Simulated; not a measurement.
# Gaps and decay in MgO/LiF stacks, part 2 of 2

Wanted: band edges and complex bands along the stacking of MgO/LiF. The crystals are MgO rock salt(001) and LiF rock salt(001), on a common net of side 3.005 Å (+0.0 % and +4.4 % against typed lattice constants near PBE's). Layer spacings come from each crystal relaxed along the normal on that net, and the joins take the mean spacing. The stacks are then relaxed. The first steps treat the bulk crystals alone. r2SCAN has lattice constants of its own, so the true strain differs.

r2SCAN DFT, plane waves, PAW files (the session's first sound run).

So far, gap on path (eV): step 3 (band edges, strain -0.0001, crystal MgO rock salt(001)) 5.52; step 5 (band edges, strain 0.0442, crystal LiF rock salt(001)) 9.41; step 7 (band edges of the superlattice, atomic layers of each crystal 1×2, k-mesh 8×8×4) 6.24.

## Step 10: Band edges of the superlattice, atomic layers of each crystal 1×1, k-mesh 8×8×6

Another period, with its own band edges.

Contents of input.yaml:

```yaml
crystal:
  lattice:
    - [3.005, 0.0, 0.0]
    - [0.0, 3.005, 0.0]
    - [0.0, 0.0, 4.0094052988]
  atoms:
    - { symbol: O, position: [0.0, 0.0, 0.0] }
    - { symbol: Mg, position: [0.5, 0.5, 0.0] }
    - { symbol: F, position: [0.5, 0.5, 0.5] }
    - { symbol: Li, position: [0.0, 0.0, 0.5] }
kpoints:
  mp_grid: { grid: [8, 8, 6] }
  band_path: { path: [VBM, CBM], npoints: 24 }
scf:
  occupations: { method: fixed }
  max_iter: 120
hamiltonian:
  xc: r2scan
output:
  eigenvalues: true
  write_potential: true
  write_density: true
  volumetric_format: npy
```

Command:

```console
$ dft run input.yaml --threads 4 --pin off --max-ram 10240MiB --backend cpu --events-out ev --progress --plain --runs-dir out
```

Elapsed: 2.1 s, on 4 threads of Intel Xeon Platinum 8488C (Sapphire Rapids), shared host; peak memory 0.45 GiB.

Numbers from this step:

```
gap on the k-mesh : 5.936 eV
gap on path       : 5.936 eV, by band count; negative where bands overlap
```

Levels at VBM (eV): -5.65, -4.15, -4.15, -0.84, 0.00, 0.00, 5.94.

The searched edges give 5.94 eV, as on the mesh.

For the gap on path, step 7 gave 6.24 eV; this run, with 4 atoms and atomic layers of each crystal 1×1, gives 5.94 eV.

## Step 11: Minibands and complex bands along the stacking, atomic layers of each crystal 1×1, k-mesh 8×8×6

This step: r2SCAN DFT, plane waves, PAW files; complex bands by layer matching along the plane's normal.

input.yaml, the sections that differ from step 10:

```yaml
kpoints:
  mp_grid: { grid: [8, 8, 6] }
output:
  eigenvalues: true
  transmission:
    leads: [[0, 0]]
    kpoints: [[0.0, 0.0], [0.5, 0.0]]
    e_range: [-1.5, 7.44]
    de: 0.13
# crystal, scf, hamiltonian: as in step 10
```

Wall time 2.5 s (4 threads); peak memory 0.53 GiB; 9 s of CPU time.

Numbers from this step:

- decay constant at the filling level, zone centre: 0.5494 Å⁻¹
- decay constant at the filling level, slowest listed point: 0.5494 Å⁻¹

Lower lead, k parallel (0, 0); values up to 1.5 1/Å, a degenerate pair printed once or twice; energies at which all values exceed this have no row. Im kz of the slowest decaying states against energy, zero at the highest filled level on the SCF mesh:

```
energy (eV)  decay 1 (Å⁻¹)  decay 2 (Å⁻¹)  decay 3 (Å⁻¹)  decay 4 (Å⁻¹)
     -1.500          0.238          0.944           1.03              -
     -0.980          0.857           1.06              -              -
     -0.460          0.346          0.668           1.08              -
      0.060          0.349          0.469           1.10              -
      0.450          0.516          0.742           1.11              -
      0.970          0.553          0.927           1.13              -
      1.490          0.570           1.03           1.14              -
      2.010          0.572           1.11           1.15              -
      2.530          0.563           1.16           1.17              -
      3.050          0.543           1.17           1.22           1.49
      3.440          0.522           1.17           1.25           1.45
      3.960          0.482           1.17           1.28           1.41
      4.480          0.428           1.17           1.31           1.36
      5.000          0.355           1.17           1.31           1.34
      5.520          0.244           1.17           1.25           1.37
      6.040           1.16           1.20           1.37           1.39
      6.560           1.14           1.16           1.34           1.42
      6.950           1.09           1.15           1.31           1.44
```

Lower lead, k parallel (0.5, 0); values up to 1.5 1/Å, a degenerate pair printed once or twice; energies at which all values exceed this have no row. The Im kz of the slowest decaying states by energy, zero at the highest filled level on the SCF mesh:

```
energy (eV)  decay 1 (Å⁻¹)  decay 2 (Å⁻¹)  decay 3 (Å⁻¹)  decay 4 (Å⁻¹)
     -1.500          0.256          0.383           1.26           1.39
     -0.980          0.504           1.12           1.37              -
     -0.460          0.581          0.886           1.35              -
      0.060          0.280          0.537          0.633           1.33
      0.450          0.391          0.661          0.890           1.31
      0.970          0.481          0.686           1.04           1.30
      1.490          0.542          0.701           1.11           1.28
      2.010          0.585          0.707           1.15           1.26
      2.530          0.617          0.706           1.18           1.25
      3.050          0.640          0.698           1.20           1.23
      3.440          0.653          0.687           1.20           1.22
      3.960          0.665          0.668           1.20           1.21
      4.480          0.642          0.672           1.19           1.20
      5.000          0.609          0.673           1.18           1.20
      5.520          0.568          0.669           1.16           1.19
      6.040          0.517          0.660           1.14           1.17
      6.560          0.453          0.644           1.13           1.16
      6.950          0.392          0.627           1.11           1.14
```

At the listed wavevectors the last open channel is at -0.07 eV and the next at +6.04 eV on the grid. At +2.92 eV, the grid energy nearest the filling level (the middle of the gap on the SCF mesh), the slowest state at the listed wavevectors decays with κ = 0.549 Å⁻¹, its amplitude falling by e over 1.8 Å.

## Step 12: Relaxing the interfaces, stack MgO 2 / LiF 1, atomic layers of each crystal 2×1

This step: r2SCAN DFT, plane waves, PAW files.

System of this step: MgO (2) / LiF (1). The cell holds 6 atoms: 2 O, 2 Mg, 1 F and 1 Li. Its edges and angles: a = 3.005 Å, b = 3.005 Å, c = 6.458 Å, α = 76.5°, β = 76.5°, γ = 90.0°. Regions: 0: MgO, 4 atoms (2 O and 2 Mg); 1: LiF, 2 atoms (1 F and 1 Li). The structure's axis is c.

Contents of input.yaml:

```yaml
crystal:
  lattice:
    - [3.005, 0.0, 0.0]
    - [0.0, 3.005, 0.0]
    - [1.5025, 1.5025, 6.0981005438]
  atoms:
    - { symbol: O, position: [0.0, 0.0, 0.0] }
    - { symbol: Mg, position: [0.5, 0.5, 0.0] }
    - { symbol: O, position: [0.3287421444, 0.3287421444, 0.3425157112] }
    - { symbol: Mg, position: [-0.1712578556, -0.1712578556, 0.3425157112] }
    - { symbol: F, position: [-0.3356289278, -0.3356289278, 0.6712578556] }
    - { symbol: Li, position: [0.1643710722, 0.1643710722, 0.6712578556] }
kpoints:
  mp_grid: { grid: [8, 8, 4] }
scf:
  occupations: { method: fixed }
  max_iter: 120
hamiltonian:
  xc: r2scan
output:
  eigenvalues: false
  forces: true
relax:
  f_tol: 0.02
  max_steps: 40
```

Run time: 8 s. Hardware: 4 threads; peak memory 0.62 GiB.

Step by step:

```
step  energy less that of the first step (eV)  largest force component (eV/Å)
   1                                   0.0000                          0.5836
   2                                  -0.0180                          0.2060
   3                                  -0.0199                          0.0745
   4                                  -0.0207                          0.0096
   5                                  -0.0207                          0.0104
```

The atoms that moved most (Å):

```
atom     dx     dy      dz  length
 Mg2  0.000  0.000   0.029   0.029
 Mg4  0.000  0.000  -0.029   0.029
  O3  0.000  0.000   0.012   0.012
  O1  0.000  0.000  -0.012   0.012
```

Final coordinates:

```cif
data_structure
_symmetry_space_group_name_H-M 'P 1'
_symmetry_Int_Tables_number 1
_cell_length_a 3.0050
_cell_length_b 3.0050
_cell_length_c 6.4577
_cell_angle_alpha 76.546
_cell_angle_beta 76.546
_cell_angle_gamma 90.000
_cell_volume 55.07
loop_
_atom_site_label
_atom_site_type_symbol
_atom_site_fract_x
_atom_site_fract_y
_atom_site_fract_z
_atom_site_occupancy
O1 O 0.00097 0.00097 0.99806 1
Mg2 Mg 0.49764 0.49764 0.00471 1
O3 O 0.32777 0.32777 0.34446 1
Mg4 Mg 0.83110 0.83110 0.33780 1
F5 F 0.66437 0.66437 0.67126 1
Li6 Li 0.16437 0.16437 0.67126 1
```

The largest force component on a free atom ends at 0.010 eV/Å.

## Step 13: Band edges of the superlattice, atomic layers of each crystal 2×1, k-mesh 8×8×4

Contents of input.yaml:

```yaml
crystal:
  lattice:
    - [3.005, 0.0, 0.0]
    - [0.0, 3.005, 0.0]
    - [1.5025, 1.5025, 6.0981005438]
  atoms:
    - { symbol: O, position: [0.0009714361, 0.0009714361, -0.0019427921] }
    - { symbol: Mg, position: [0.4976437296, 0.4976437296, 0.0047125831] }
    - { symbol: O, position: [0.3277707083, 0.3277707083, 0.3444585033] }
    - { symbol: Mg, position: [-0.1689015852, -0.1689015852, 0.3378031281] }
    - { symbol: F, position: [-0.3356289278, -0.3356289278, 0.6712578556] }
    - { symbol: Li, position: [0.1643710722, 0.1643710722, 0.6712578556] }
kpoints:
  mp_grid: { grid: [8, 8, 4] }
  band_path: { path: [VBM, CBM], npoints: 24 }
scf:
  occupations: { method: fixed }
  max_iter: 120
hamiltonian:
  xc: r2scan
output:
  eigenvalues: true
  write_potential: true
  write_density: true
  volumetric_format: npy
```

Wall time 5.7 s (4 threads); peak memory 0.58 GiB.

The searched edges give 5.82 eV, as on the mesh.

Between step 7 and this run (MgO (2) / LiF (1) and atomic layers of each crystal 2×1) the value for the gap on path moves from 6.24 eV to 5.82 eV.

## Step 14: Minibands and complex bands along the stacking, atomic layers of each crystal 2×1

This step: r2SCAN DFT, plane waves, PAW files; complex bands by layer matching along the plane's normal.

input.yaml, as its differences from that of step 13:

```diff
@@ -14,3 +14,2 @@
   mp_grid: { grid: [8, 8, 4] }
-  band_path: { path: [VBM, CBM], npoints: 24 }
 scf:
@@ -22,4 +21,6 @@
   eigenvalues: true
-  write_potential: true
-  write_density: true
-  volumetric_format: npy
+  transmission:
+    leads: [[0, 0]]
+    kpoints: [[0.0, 0.0], [0.5, 0.0]]
+    e_range: [-1.5, 7.32]
+    de: 0.13
```

Elapsed: 4.4 s, on 4 threads; peak memory 0.59 GiB.

Lower lead, k parallel (0, 0); values up to 1.5 1/Å, a degenerate pair printed once or twice; energies at which all values exceed this have no row. Table of Im kz of the slowest decaying states by energy, zero at the highest filled level on the SCF mesh:

```
energy (eV)  decay 1 (Å⁻¹)  decay 2 (Å⁻¹)  decay 3 (Å⁻¹)  decay 4 (Å⁻¹)
     -1.500          0.284          0.762           1.05              -
     -0.980          0.103          0.511           1.06              -
     -0.460          0.149          0.396           1.07              -
      0.060          0.308          0.308          0.355           1.08
      0.450          0.420          0.651           1.09              -
      0.970          0.472          0.826           1.10              -
      1.490          0.499          0.932           1.10              -
      2.010          0.509           1.01           1.11              -
      2.530          0.507           1.07           1.12           1.48
      3.050          0.493           1.11           1.13           1.44
      3.440          0.474           1.14           1.14           1.40
      3.960          0.439           1.15           1.18           1.35
      4.480          0.388           1.17           1.21           1.30
      5.000          0.315           1.19           1.23           1.23
      5.520          0.198           1.19           1.22           1.26
      6.040           1.13           1.26           1.28              -
      6.560           1.07           1.24           1.31              -
      6.950           1.02           1.22           1.33              -
```

At the listed wavevectors the last open channel is at -0.59 eV and the next at +5.91 eV on the grid, wider than the gap, since narrow bands can fall between grid energies. At +2.92 eV, the grid energy nearest the filling level (the middle of the gap on the SCF mesh), the slowest state at the listed wavevectors decays with κ = 0.497 Å⁻¹, its amplitude falling by e over 2.0 Å.

## Step 15: Summary of results

* gap, 1+2 layers: 6.24 eV
* gap, 1+1 layers: 5.94 eV
* gap, 2+1 layers: 5.82 eV
* least decay at +3.18 eV, listed points, 1+2 layers: 0.649 Å⁻¹
* least decay at +2.92 eV, listed points, 1+1 layers: 0.549 Å⁻¹
* least decay at +2.92 eV, listed points, 2+1 layers: 0.497 Å⁻¹

In words: The gap is smallest for 2+1 layers and largest for 1+2, a spread of 0.42 eV (5.82 to 6.24 eV). Both layers differ between these two. Thickening the second crystal alone, from 1 to 2 planes, takes the gap from 5.94 to 6.24 eV. r2SCAN still narrows gaps, if less than LDA and GGA do.

[Logs are printed without paths, hosts, clocks, repeated set-up lines and the standing remarks that a program may print on its own settings, such as how far it seeks lower states.]

[Hosts, paths, dates, database ids (printed as entryN), source tags and the programs' standing remarks are cut or masked in the printed files.]
